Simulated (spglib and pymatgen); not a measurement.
**Er$_{6}$NiI$_{10}$ in P-1**

```cif
data_Er6I10Ni
_chemical_formula_sum 'Er6 Ni1 I10'
_space_group_name_H-M_alt 'P-1'
_space_group_IT_number 2
_space_group_name_Hall '-P 1'
_cell_length_a 7.58662
_cell_length_b 9.52576
_cell_length_c 9.53576
_cell_angle_alpha 107.219
_cell_angle_beta 96.983
_cell_angle_gamma 104.740
loop_
_space_group_symop_operation_xyz
  'x, y, z'
  '-x, -y, -z'
loop_
_atom_site_label
_atom_site_type_symbol
_atom_site_symmetry_multiplicity
_atom_site_Wyckoff_symbol
_atom_site_fract_x
_atom_site_fract_y
_atom_site_fract_z
_atom_site_occupancy
Er1 Er 2 i 0.33840 0.12060 0.16050 1
Er2 Er 2 i 0.97000 0.27820 0.08300 1
Er3 Er 2 i 0.11070 0.03920 0.76460 1
Ni1 Ni 1 a 0.00000 0.00000 0.00000 1
I1 I 2 i 0.35420 0.45350 0.27430 1
I2 I 2 i 0.77760 0.25950 0.34770 1
I3 I 2 i 0.45380 0.81310 0.09440 1
I4 I 2 i 0.26220 0.08920 0.46490 1
I5 I 2 i 0.08570 0.37290 0.81760 1
```

Question: Decompose the zone-centre vibrations into irreducible representations and say which are IR or Raman active.

Answer: Point group -1, 17 atoms in the primitive cell, 51 modes. Γ = 24Ag + 27Au. Acoustic: 3Au. IR active: 24Au. Raman active: 24Ag. Silent: none. (Labels as in phonopy's character tables, standard setting.)

Question: State what symmetry allows for the dielectric, piezoelectric and elastic tensors.

Answer: 
```
Item                                                                                                                                                 Value
------------------------  --------------------------------------------------------------------------------------------------------------------------------
Point group                                                                                                                                             -1
Centre of inversion                                                                                                                                    yes
Chiral (Sohncke) group                                                                                                                                  no
Spontaneous polarisation                                                                                                                         forbidden
Dielectric tensor                                                                                     6 independent; non-zero ε11, ε22, ε33, ε23, ε13, ε12
Piezoelectric tensor                                                                                                                              all zero
Elastic tensor            21 independent; non-zero C11, C12, C13, C14, C15, C16, C22, C23, C24, C25, C26, C33, C34, C35, C36, C44, C45, C46, C55, C56, C66
```

(Cartesian frame: a along x, b in the xy plane; Voigt indices.)

Structure: Materials Project mp-1188388, relaxed with DFT. Worked out with spglib and pymatgen to 0.01 Å.
